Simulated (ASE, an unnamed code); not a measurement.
## Localised basis functions on Ge(100) slab, H on the bottom face, dimerised (80 atoms)

Aim: test how closely localised support functions follow the reference on Ge(100) slab, H on the bottom face, dimerised (80 atoms), and at what cost. A setting counts as converged where the r.m.s. difference of forces stays under 1 % of the r.m.s. force.

Main program and level: unnamed code; Kohn-Sham DFT, PBE, PAW (set soft_2), plane waves.

**1. Set-up**

The cell holds 80 atoms: 64 Ge and 16 H. Cell: a = 16.003 Å, b = 8.002 Å, c = 20.785 Å, α = 90.0°, β = 90.0°, γ = 90.0°. It derives from Ge (diamond-structure). Diamond-structure Ge (a = 5.658 Å), (100) slab of 8 atomic planes, 4 x 2 surface cells, H on the broken bonds of the bottom face, 10 Å of vacuum; top atoms paired into dimers, p(2x2) buckling; displaced by a Gaussian of 0.02 Å. Regions: slab, 64 atoms (64 Ge); hydrogen, 16 atoms (16 H). Vacuum lies along c.

What the set-up can't give: Beside vacuum, support functions can miss their usual error bounds without a warning. The main run has no spin polarisation, so any moments at edges, vacancies or dangling bonds can't form in it. The Brillouin zone is sampled at Γ only, in a cell whose shortest periodic width is 8 Å.

**2. Plane-wave single point**

The first run fixes the reference, at a cutoff of 420 eV.

Contents of input.yaml:

```yaml
crystal:
  lattice:
    - [16.00324, 0.0, 0.0]
    - [0.0, 8.00162, 0.0]
    - [0.0, 0.0, 20.78485]
  atoms:
    - { symbol: Ge, position: [0.12606, 0.25051, 0.2822] }
    - { symbol: Ge, position: [5.0e-05, 0.25016, 0.34933] }
    - { symbol: Ge, position: [0.00045, 0.49968, 0.4186] }
    - { symbol: Ge, position: [0.126, 0.00125, 0.48646] }
    - { symbol: Ge, position: [0.12439, 0.2517, 0.55725] }
    - { symbol: Ge, position: [0.00186, 0.25539, 0.62163] }
    - { symbol: Ge, position: [0.00272, 0.99774, 0.69173] }
    - { symbol: Ge, position: [0.12521, 0.09721, 0.75909] }
    - { symbol: Ge, position: [0.12433, 0.75049, 0.28354] }
    - { symbol: Ge, position: [0.00126, 0.75447, 0.35008] }
    - { symbol: Ge, position: [0.00133, 0.00041, 0.42093] }
    - { symbol: Ge, position: [0.12825, 0.49832, 0.48621] }
    - { symbol: Ge, position: [0.12787, 0.75327, 0.55367] }
    - { symbol: Ge, position: [0.00039, 0.74606, 0.62391] }
    - { symbol: Ge, position: [0.00153, 0.49591, 0.69263] }
    - { symbol: Ge, position: [0.12815, 0.40267, 0.72693] }
    - { symbol: Ge, position: [0.37582, 0.24946, 0.28443] }
    - { symbol: Ge, position: [0.25197, 0.25122, 0.35101] }
    - { symbol: Ge, position: [0.25336, 0.50067, 0.41959] }
    - { symbol: Ge, position: [0.37761, 0.00212, 0.48644] }
    - { symbol: Ge, position: [0.3781, 0.25117, 0.55462] }
    - { symbol: Ge, position: [0.2516, 0.2495, 0.62209] }
    - { symbol: Ge, position: [0.25142, 0.99472, 0.69138] }
    - { symbol: Ge, position: [0.37482, 0.094, 0.72617] }
    - { symbol: Ge, position: [0.37628, 0.74782, 0.28178] }
    - { symbol: Ge, position: [0.25126, 0.75063, 0.35134] }
    - { symbol: Ge, position: [0.25227, 0.99564, 0.41952] }
    - { symbol: Ge, position: [0.37538, 0.499, 0.48636] }
    - { symbol: Ge, position: [0.37482, 0.74712, 0.55577] }
    - { symbol: Ge, position: [0.25086, 0.75378, 0.62354] }
    - { symbol: Ge, position: [0.2518, 0.49806, 0.69076] }
    - { symbol: Ge, position: [0.3786, 0.40393, 0.75917] }
    - { symbol: Ge, position: [0.62699, 0.25094, 0.28303] }
    - { symbol: Ge, position: [0.50349, 0.25147, 0.35064] }
    - { symbol: Ge, position: [0.50235, 0.49812, 0.41829] }
    - { symbol: Ge, position: [0.62681, 0.99799, 0.48587] }
    - { symbol: Ge, position: [0.62547, 0.24592, 0.55467] }
    - { symbol: Ge, position: [0.50158, 0.25005, 0.62334] }
    - { symbol: Ge, position: [0.50129, 0.00439, 0.69099] }
    - { symbol: Ge, position: [0.62576, 0.09192, 0.76144] }
    - { symbol: Ge, position: [0.62783, 0.74803, 0.28357] }
    - { symbol: Ge, position: [0.50123, 0.75355, 0.35139] }
    - { symbol: Ge, position: [0.50222, 0.99438, 0.4196] }
    - { symbol: Ge, position: [0.62737, 0.49802, 0.48633] }
    - { symbol: Ge, position: [0.62563, 0.75148, 0.55646] }
    - { symbol: Ge, position: [0.50086, 0.74709, 0.62336] }
    - { symbol: Ge, position: [0.50171, 0.50176, 0.69106] }
    - { symbol: Ge, position: [0.62604, 0.4051, 0.72728] }
    - { symbol: Ge, position: [0.87674, 0.24951, 0.28243] }
    - { symbol: Ge, position: [0.75065, 0.24764, 0.35125] }
    - { symbol: Ge, position: [0.75299, 0.50303, 0.42063] }
    - { symbol: Ge, position: [0.87791, 0.9985, 0.48596] }
    - { symbol: Ge, position: [0.87802, 0.25402, 0.555] }
    - { symbol: Ge, position: [0.74893, 0.24638, 0.62271] }
    - { symbol: Ge, position: [0.75161, 0.99794, 0.69075] }
    - { symbol: Ge, position: [0.87639, 0.09229, 0.72784] }
    - { symbol: Ge, position: [0.87459, 0.74841, 0.28339] }
    - { symbol: Ge, position: [0.75115, 0.75267, 0.35222] }
    - { symbol: Ge, position: [0.75128, 0.9972, 0.41872] }
    - { symbol: Ge, position: [0.8806, 0.50148, 0.48717] }
    - { symbol: Ge, position: [0.87511, 0.75145, 0.55574] }
    - { symbol: Ge, position: [0.74846, 0.74925, 0.62294] }
    - { symbol: Ge, position: [0.75016, 0.4947, 0.69427] }
    - { symbol: Ge, position: [0.87623, 0.40419, 0.76135] }
    - { symbol: H, position: [0.12602, 0.40688, 0.24073] }
    - { symbol: H, position: [0.12583, 0.09654, 0.24068] }
    - { symbol: H, position: [0.12426, 0.91088, 0.2396] }
    - { symbol: H, position: [0.12769, 0.59655, 0.24145] }
    - { symbol: H, position: [0.37577, 0.41089, 0.24111] }
    - { symbol: H, position: [0.3795, 0.09465, 0.24001] }
    - { symbol: H, position: [0.37799, 0.90307, 0.2413] }
    - { symbol: H, position: [0.37575, 0.58917, 0.24029] }
    - { symbol: H, position: [0.62474, 0.09173, 0.24156] }
    - { symbol: H, position: [0.62637, 0.40962, 0.24095] }
    - { symbol: H, position: [0.62575, 0.59186, 0.24067] }
    - { symbol: H, position: [0.62664, 0.90375, 0.24232] }
    - { symbol: H, position: [0.87556, 0.09242, 0.24007] }
    - { symbol: H, position: [0.87688, 0.40527, 0.23987] }
    - { symbol: H, position: [0.87725, 0.90575, 0.24128] }
    - { symbol: H, position: [0.87461, 0.59483, 0.23951] }
kpoints:
  mp_grid: { grid: [1, 1, 1] }
hamiltonian:
  xc: pbe
scf:
  occupations: { method: gaussian, width: 0.05 }
output:
  forces: true
  populations: true
  dos:
    method: { smearing: { sigma: 0.15 } }
    de: 0.1
    projected:
      site_lists:
        Ge: [Ge]
        H: [H]
        slab: [0, 1, 2, 3, 4, 5, 6, 7, 8, 9, 10, 11, 12, 13, 14, 15, 16, 17, 18, 19, 20, 21, 22, 23, 24, 25, 26, 27, 28, 29, 30, 31, 32, 33, 34, 35, 36, 37, 38, 39, 40, 41, 42, 43, 44, 45, 46, 47, 48, 49, 50, 51, 52, 53, 54, 55, 56, 57, 58, 59, 60, 61, 62, 63]
        hydrogen: [64, 65, 66, 67, 68, 69, 70, 71, 72, 73, 74, 75, 76, 77, 78, 79]
  eigenvalues: true
  write_density: true
  write_potential: true
  volumetric_format: npy
```

Started as:

```sh
$ dft run input.yaml --threads 8 --pin off --max-ram 15872MiB --backend cpu --events-out ev --progress --plain --runs-dir out
```

Numbers of over 12 decimals in the logs are rounded to 6 here.

The log of the run:

```text
Engine: dft, x86_64-unknown-linux-gnu
Pseudopotentials: kind: paw
Pseudopotential: Ge, paw, valence charge 14, recommended cutoff 420 eV (normal), Ge.paw
Pseudopotential: H, paw, valence charge 1, recommended cutoff 420 eV (normal), H.paw
[... 5 lines on functional and potentials left out ...]
Crystal: 80 atoms, lattice volume = 2661.538 Å³
Basis set: ecut = 420 eV, 52111 PW (Γ), exchange–correlation on 216×108×288 points (8 copies of the dense FFT grid, shifted against one another)
Bands: 548, of which v1, the nominal top of the filled ones, is band 456 counted from 1 (455 counted from 0)
Symmetry: 1 space group operations
Space group: P1 (ITA 1), of the structure as read, at distance tolerance 1.4e-4 Å
k-points: 1
[... 5 lines on functional and potentials left out ...]
Initial density: superposition of atomic densities (neutral atoms: chi_scale 0, normalization atom), corrected by the library's trained network
Initial wavefunctions: pseudopotential atomic-orbital guess
Functional: x = pbe(κ = 0.804, μ = 0.219515), c = pbe(β = 0.066725)
SCF iter   1: F=—  HF=-275104.817042 eV  |F-HF|=—  |Δ(HF+E_count)|=         —  Δρ=4.73e-3  dr2=1.19e0  ethr=1.77e-3  ⟨swp⟩=6.0  Hψ=2002  notcnv=0  defer=3
preconditioner: auto → LDOS  [insulator: Δε(μ)=0.078 eV  Ē_g=21.835 eV  σ=0.050 eV  W_gap=0.73  n_scr=512 (ndim 8)  ℏωp=21.7 eV  f_vac=0.418  D(μ)=24.82/eV (n_scr^D=108)  ε∞_Penn≈2.0  β→1.0]
SCF iter   2: F=—  HF=-275104.673487 eV  |F-HF|=—  |Δ(HF+E_count)|=   1.44e-1  Δρ=1.80e-3  dr2=1.52e-1  ethr=1.30e-4  ⟨swp⟩=3.0  Hψ=1088  notcnv=0  defer=87
SCF iter   3: F=—  HF=-275104.655355 eV  |F-HF|=—  |Δ(HF+E_count)|=   1.81e-2  Δρ=9.40e-4  dr2=9.30e-2  ethr=1.66e-5  ⟨swp⟩=3.0  Hψ=923  notcnv=0  defer=87
SCF iter   4: F=—  HF=-275104.642835 eV  |F-HF|=—  |Δ(HF+E_count)|=   1.25e-2  Δρ=4.59e-4  dr2=2.24e-2  ethr=1.02e-5  ⟨swp⟩=2.0  Hψ=573  notcnv=0  defer=87
SCF iter   5: F=—  HF=-275104.639873 eV  |F-HF|=—  |Δ(HF+E_count)|=   2.96e-3  Δρ=1.69e-4  dr2=3.85e-3  ethr=2.46e-6  ⟨swp⟩=2.0  Hψ=905  notcnv=0  defer=87
SCF iter   6: F=—  HF=-275104.639363 eV  |F-HF|=—  |Δ(HF+E_count)|=   5.10e-4  Δρ=5.18e-5  dr2=4.31e-4  ethr=4.22e-7  ⟨swp⟩=2.0  Hψ=575  notcnv=0  defer=87
SCF iter   7: F=—  HF=-275104.639286 eV  |F-HF|=—  |Δ(HF+E_count)|=   7.70e-5  Δρ=2.65e-5  dr2=9.16e-5  ethr=4.72e-8  ⟨swp⟩=2.0  Hψ=559  notcnv=0  defer=87
SCF iter   8: F=—  HF=-275104.640222 eV  |F-HF|=—  |Δ(HF+E_count)|=   9.36e-4  Δρ=1.25e-5  dr2=2.30e-5  ethr=1.00e-8  ⟨swp⟩=2.0  Hψ=940  notcnv=0  defer=87
SCF iter   9: F=—  HF=-275104.640220 eV  |F-HF|=—  |Δ(HF+E_count)|=   2.38e-6  Δρ=5.54e-6  dr2=2.34e-6  ethr=2.52e-9  ⟨swp⟩=2.0  Hψ=559  notcnv=0  defer=87
SCF iter  10: F=—  HF=-275104.640220 eV  |F-HF|=—  |Δ(HF+E_count)|=   3.31e-8  Δρ=2.54e-6  dr2=5.30e-7  ethr=2.56e-10  ⟨swp⟩=2.0  Hψ=594  notcnv=0  defer=87
SCF iter  11: F=—  HF=-275104.640220 eV  |F-HF|=—  |Δ(HF+E_count)|=   2.90e-8  Δρ=1.23e-6  dr2=1.16e-7  ethr=5.81e-11  ⟨swp⟩=2.0  Hψ=886  notcnv=0  defer=87
SCF iter  12: F=-275104.640220 eV  HF=-275104.640220 eV  |F-HF|=1.78e-8  |Δ(HF+E_count)|=   2.27e-9  Δρ=5.01e-7  dr2=2.38e-8  ethr=1.10e-11  ⟨swp⟩=15.0  Hψ=4128  notcnv=0
SCF 1 converged in 12 iterations: F = -275104.640220 eV  dr2 = 2.38e-8
  greatest PAW one-centre occupation: 0.998 electrons in one spin orbital (limit 2), on the Ge atom at site 47 (counted from 0), in its partial waves of l = 2
WARN: The output density's exchange-correlation potential varies sharply where the density is thin. Do not read a vacuum level from v_tot or v_xc, or from such a field of the output density. On a cell that repeats whose density bears no net charge and no dipole along the vacuum's axis use v_es (v_loc + v_h of the components); [...]
SCF converged after 12 iterations
Free energy (F): -275104.640220 eV
Harris-Foulkes:  -275104.640220 eV  (|F-HF|=1.78e-8)
Internal energy: -275104.583374 eV  (E = F + TS)
E sigma→0 (E₀):  -275104.611797 eV
Entropy (-TS):   -0.056845 eV (-0.711 meV/atom)
Fermi energy:    2.448311 eV
--- Per-component energies (eV) ---
  E_band       = -14601.589860
  E_kinetic    = 7378.311313
  E_local      = -585777.950461  (includes V_loc(G=0)·N_el)
  E_nonlocal   = 26829.003701
  E_hartree    = 280674.748992
  E_xc         = -4979.741815
  E_vxc        = -4318.949877  (∫ρ·V_xc dr)
  E_paw        = -129292.648466  (= ΣΔE_a)
  E_vpaw       = -20061.469891  (= ΣTr[D̂ρ^β])
  E_aug_tail   = 0.000190  (compensation charges beyond the density's cutoff)
  E_ewald      = 130063.693171
  E_smearing   = -0.056845  (= −TS)
  E_closure    = 0.000000  (closes the sum)
  Σ components = -275104.640220   (vs F -275104.640220, Δ=0.00e0)
--- Forces (eV/Å), atoms counted from 1 ---
  atom   1  Ge     0.11233981     0.25427031     0.67799230
  atom   2  Ge     0.24950081    -0.12203103     0.43758831
  atom   3  Ge     0.63356799     0.21698635    -0.47279558
  atom   4  Ge     0.20372320     0.38078934     0.23043094
  atom   5  Ge     0.51009412    -0.44977069    -0.82589081
  atom   6  Ge    -0.41234958    -0.53994518    -0.01740802
  atom   7  Ge     1.21779984    -0.17778039    -0.21403388
  atom   8  Ge     0.23204546    -0.69873418     0.53478758
  atom   9  Ge     0.39929568     0.79873037    -0.08200935
  atom  10  Ge    -0.32083543    -0.35752975     0.36015492
  atom  11  Ge     0.14276074     0.12815449    -0.82823160
  atom  12  Ge    -0.27785170     0.24661666     0.07163113
  atom  13  Ge    -0.40369040    -0.40001887     0.21593835
  atom  14  Ge     0.29053310     0.08003589    -0.06380116
[...]
atom  79  H     -0.05792687    -0.47415067    -0.03057566
  atom  80  H     -0.02610220     0.38072168    -0.03543995
  max |Σ_I F_I| component: 2.98e-5 eV/Å
--- Band table (eV) ---
  k-point 0: bands = ["-22.1786", "-22.1779", "-22.1643", "-22.1421", [... 532 levels ...], "7.3589", "7.3860", "7.4497", "7.4946", "7.5162", "7.5289", "7.6030", "7.6173", "7.6226", "7.6515", "7.6914", "7.7350"]
--- Löwdin populations: 80 sites ---
  site symbol       q [e]
     0     Ge     13.8059
     1     Ge     14.0084
     2     Ge     13.9809
[...]
79      H      1.0439
  spilling = 0.002157 (of n_electrons = 912.000000)
```

Run time: 20 s. Hardware: 8 threads of Intel Xeon Platinum 8488C (Sapphire Rapids), shared host; peak memory 3.9 GiB; 2.5 min of CPU time.

The program notes that the exchange-correlation potential is rough where the density is thin.

Numbers from this run:

```yaml
free_energy: -275104.6402 eV
free_energy_per_atom: -3438.8080 eV/atom
scf_cycles: 12
r_m_s_force_component: 0.4864 eV/Å
longest_force: 2.46 eV/Å
fermi_energy: 2.448 eV
levels_partly_filled_by_over_2_per_cent: 3
spilling_of_the_projection: 0.002157
```

Neighbours are counted within 2.93 Å (Ge-Ge), 1.89 Å (Ge-H).

Length of the force by element and coordination:

| element | coordination | atoms | mean length of the force (eV/Å) | spread | least | most |
| --- | --- | --- | --- | --- | --- | --- |
| Ge | all | 64 | 0.756 | 0.485 | 0.0579 | 2.46 |
| Ge | 3 | 8 | 1.02 | 0.346 | 0.535 | 1.69 |
| Ge | 4 | 56 | 0.718 | 0.490 | 0.0579 | 2.46 |
| H | all | 16 | 0.525 | 0.208 | 0.289 | 1.01 |

Löwdin charges by element and coordination (they lack the spilled electrons, 0.025 e an atom on average):

| element | coordination | atoms | mean charge (e) | spread | least | most |
| --- | --- | --- | --- | --- | --- | --- |
| Ge | all | 64 | 0.0418 | 0.0721 | -0.0877 | 0.195 |
| Ge | 3 | 8 | 0.0297 | 0.114 | -0.0877 | 0.146 |
| Ge | 4 | 56 | 0.0436 | 0.0638 | -0.0152 | 0.195 |
| H | all | 16 | -0.0444 | 0.0023 | -0.0492 | -0.0392 |

By region:

| region | atoms | mean length of the force (eV/Å) |
| --- | --- | --- |
| slab | 64 | 0.756 |
| hydrogen | 16 | 0.526 |

Density of states as counts of states in windows of 1 eV (from the Fermi level), total and the larger projections:

| from (eV) | to (eV) | total | slab | Ge p | Ge s | H s | hydrogen |
| --- | --- | --- | --- | --- | --- | --- | --- |
| -14 | -13 | 0.0 | 0.0 | 0.0 | 0.0 | 0.0 | 0.0 |
| -13 | -12 | 2.0 | 2.0 | 0.1 | 1.9 | 0.0 | 0.0 |
| -12 | -11 | 10.1 | 9.7 | 1.9 | 7.8 | 0.3 | 0.3 |
| -11 | -10 | 20.5 | 19.7 | 4.8 | 14.9 | 0.8 | 0.8 |
| -10 | -9 | 23.2 | 21.2 | 5.8 | 15.5 | 1.8 | 1.8 |
| -9 | -8 | 21.0 | 20.3 | 6.6 | 13.6 | 0.6 | 0.6 |
| -8 | -7 | 8.3 | 7.8 | 3.3 | 4.5 | 0.5 | 0.5 |
| -7 | -6 | 24.3 | 23.1 | 11.1 | 11.9 | 1.0 | 1.0 |
| -6 | -5 | 16.8 | 12.0 | 7.1 | 4.8 | 4.6 | 4.6 |
| -5 | -4 | 9.4 | 8.6 | 5.4 | 3.3 | 0.7 | 0.7 |
| -4 | -3 | 24.3 | 23.8 | 22.0 | 1.7 | 0.3 | 0.3 |
| -3 | -2 | 43.8 | 40.1 | 37.8 | 2.2 | 3.4 | 3.4 |
| -2 | -1 | 35.2 | 33.0 | 32.1 | 0.8 | 2.0 | 2.0 |
| -1 | 0 | 30.9 | 30.1 | 28.4 | 1.7 | 0.5 | 0.5 |
| 0 | 1 | 11.3 | 10.9 | 8.5 | 2.4 | 0.1 | 0.1 |
| 1 | 2 | 29.0 | 26.9 | 16.5 | 10.3 | 0.5 | 0.5 |
| 2 | 3 | 34.1 | 29.7 | 21.9 | 7.7 | 1.1 | 1.1 |
| 3 | 4 | 33.7 | 27.5 | 23.6 | 3.9 | 1.5 | 1.5 |

Between -25 and -14 eV lie 640 more states.

The levels nearest the highest filled one (over half full), pooled over k-points and spins:

| level less the highest filled one (eV) | occupation |
| --- | --- |
| -0.278 | 2 |
| -0.234 | 2 |
| -0.0951 | 2.00 |
| -0.061 | 1.98 |
| -0.0428 | 1.93 |
| 0 | 1.44 |
| 0.0368 | 0.65 |
| 0.552 | 0 |
| 0.840 | 0 |
| 0.849 | 0 |
| 0.925 | 0 |
| 1.24 | 0 |

Planar average of the electrostatic potential energy along the normal, with the Fermi level as zero, after a running mean with a triangular window 4 Å wide at its base:

| height (Å) | potential energy (eV) |
| --- | --- |
| 0.0 | 4.60 |
| 0.6 | 4.58 |
| 1.2 | 4.56 |
| 1.7 | 4.53 |
| 2.3 | 4.49 |
| 2.9 | 4.32 |
| 3.6 | 3.57 |
| 4.2 | 2.37 |
| 4.8 | 0.72 |
| 5.3 | -1.01 |
| 5.9 | -2.38 |
| 6.5 | -3.17 |
| 7.1 | -3.52 |
| 7.6 | -3.59 |
| 8.2 | -3.61 |
| 8.8 | -3.68 |
| 9.4 | -3.65 |
| 10.0 | -3.68 |
| 10.7 | -3.61 |
| 11.3 | -3.63 |
| 11.8 | -3.64 |
| 12.4 | -3.66 |
| 13.0 | -3.87 |
| 13.6 | -4.05 |
| 14.1 | -4.18 |
| 14.7 | -3.84 |
| 15.3 | -2.71 |
| 15.9 | -0.97 |
| 16.5 | 1.05 |
| 17.0 | 2.77 |
| 17.8 | 4.07 |
| 18.3 | 4.51 |
| 18.9 | 4.63 |
| 19.5 | 4.65 |
| 20.1 | 4.63 |
| 20.6 | 4.61 |

Electrostatic potential energy in the cb plane at fractional x = 0.124, with atoms of Ge and H within 0.2 Å of it. With pseudopotentials it is smooth inside the atoms' cores, unlike the true potential.

Ten even steps from '0' (-37 eV) to '9' (7 eV), each cell a mean:
```
99999999999997799999999986200158999999999887
99999999999981189999999998522478899999999999
99999999999984466789999999877776678999999999
99999999999998632368999999998742247999999999
99999999999997410147999999998510026899999999
99999999999997300037999999998510016899999999
99999999999998520158999999998631137999999999
99999999999996554579999999888865578999999999
99999999999982178899999998644688899999999999
99999999999995589999999997311368999999998888
99999999999998899999999986200158999999986557
99999999999997799999999986200158999999863113
99999999999982178999999998522478899999851001
99999999999984366789999999876777678999851002
99999999999998632368999999998752247999873224
99999999999997300148999999998620015899987667
99999999999997300037999999998620015899999877
99999999999998411258999999998731126899999753
99999999999996554579999999888875468999998520
99999999999981178899999998644678889999998400
99999999999985589999999997311268999999998510
99999999999998899999999986100158999999998743
```
Columns run along c (16.0 Å, from fractional 0.00 to 0.77 of the cell; values clipped at the 3rd and 97th percentile), rows up along b (8.0 Å). Atoms in or near the plane, at fractional coordinates: Ge at (0.28, 0.25), Ge at (0.49, 0.00), Ge at (0.56, 0.25), Ge at (0.76, 0.10), Ge at (0.28, 0.75), Ge at (0.49, 0.50), Ge at (0.55, 0.75), Ge at (0.73, 0.40), H at (0.24, 0.41), H at (0.24, 0.10), H at (0.24, 0.91), H at (0.24, 0.60).

Valence density in the cb plane at fractional x = 0.124, with atoms of Ge and H within 0.2 Å of it. It is the smooth field of the valence electrons, not physical close to the nuclei.

Values in e/Å³, 12 rows by 16 columns, each cell a mean:
```
 0  0  0  0  0  1  0  0  0  2  7  0  0  0  0  0
 0  0  0  0  0  1  0  0  0  0  0  1  0  0  0  0
 0  0  0  0  0  9  8  0  0  0  0 16  1  0  0  0
 0  0  0  0  0  5  4  0  0  0  0  7  1  0  0  0
 0  0  0  0  0  1  0  0  0  0  1  0  0  0  0  0
 0  0  0  0  0  0  0  0  0  3 13  0  0  0  0  0
 0  0  0  0  0  1  0  0  0  2  7  0  0  0  2 10
 0  0  0  0  0  1  0  0  0  0  0  1  0  0  2 11
 0  0  0  0  0  9  7  0  0  0  0 16  2  0  0  1
 0  0  0  0  0  5  4  0  0  0  0  7  1  0  0  1
 0  0  0  0  0  1  0  0  0  0  1  0  0  0  0 14
 0  0  0  0  0  0  0  0  0  3 14  0  0  0  0  4
```
Columns run along c (16.0 Å, from fractional 0.00 to 0.77 of the cell), rows up along b (8.0 Å). Atoms in or near the plane, at fractional coordinates: Ge at (0.28, 0.25), Ge at (0.49, 0.00), Ge at (0.56, 0.25), Ge at (0.76, 0.10), Ge at (0.28, 0.75), Ge at (0.49, 0.50), Ge at (0.55, 0.75), Ge at (0.73, 0.40), H at (0.24, 0.41), H at (0.24, 0.10), H at (0.24, 0.91), H at (0.24, 0.60).

Mean Löwdin charges: Ge +0.04, H -0.04 e. Charges this small depend on the projection, at times even in sign. Within 0.4 eV of the Fermi level the largest share is Ge p (88 % of the projected weight). The potential slopes across the vacuum by 0.039 eV/Å: the slab bears a dipole, and with periodic images along the normal there is no flat vacuum level to read.

(Part 1 of 2 ends here.)

[Logs are printed without paths, hosts, clocks, repeated set-up lines and the standing remarks that a program may print on its own settings, such as how far it seeks lower states.]

[Hosts, paths, dates, database ids (printed as entryN), source tags and the programs' standing remarks are cut or masked in the printed files.]
